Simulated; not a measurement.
## Relaxation of the atoms of the (001) slab of ZnS (cut from a parent of space group no. 186; 12 atoms in the cell) at several settings

```
ZnS
1.0
    3.80796     0.00000     0.00000
   -1.90398     3.29779     0.00000
    0.00000     0.00000    31.90260
Zn S
6 6
Direct
  0.32783   0.66218   0.51242
  0.66710   0.32683   0.22024
  0.65822   0.32331   0.41711
  0.33209   0.65467   0.70756
  0.98847   0.00832   0.31807
  0.99942   0.99019   0.60889
  0.33935   0.67632   0.58535
  0.67309   0.31923   0.29033
  0.67500   0.34417   0.48819
  0.34696   0.67995   0.77970
  0.99706   0.01053   0.38777
  0.99540   0.00429   0.68446
```

Base: revPBE, PAW files made with PBE. Its settings: kpoints.mp_grid.grid = 5 5 1; hamiltonian.xc = revpbe; hamiltonian.pseudopotentials = {kind: paw} (the program's default PAW files); scf.occupations.method = methfessel_paxton; scf.occupations.width = 0.272 eV; efield.axis = 3; efield.dipole_correction = true.

Each line gives the change from the base single point and the result:

- relax: default → atoms: largest force (vector length) 0.004 eV/Å; relaxation steps 5; free energy against the base single point -37.6 meV/atom.
- atoms moved at random; relax: default → atoms; relax.f_tol: default → 0.1 eV/Å: largest force (vector length) 0.036 eV/Å; relaxation steps 4; free energy against the base single point -37.5 meV/atom.
- atoms moved at random; scf.convergence.dr2_threshold: default (1e-07 eV) → 0.001 eV; relax: default → atoms; relax.f_tol: default → 0.03 eV/Å: largest force (vector length) 0.027 eV/Å; relaxation steps 4; free energy against the base single point -37.5 meV/atom.

The starting cell comes from a database of computed structures (which also holds hypothetical and non-ambient phases and stackings), without a prior relaxation at this level. The slab is cut from that crystal, and its faces are unrelaxed. Its atoms were displaced at random. Spin polarisation is off, though cut faces can carry moments; the slab shows no gap. In the base run, forces exceed 1 eV/Å.

Keys are those of the program.
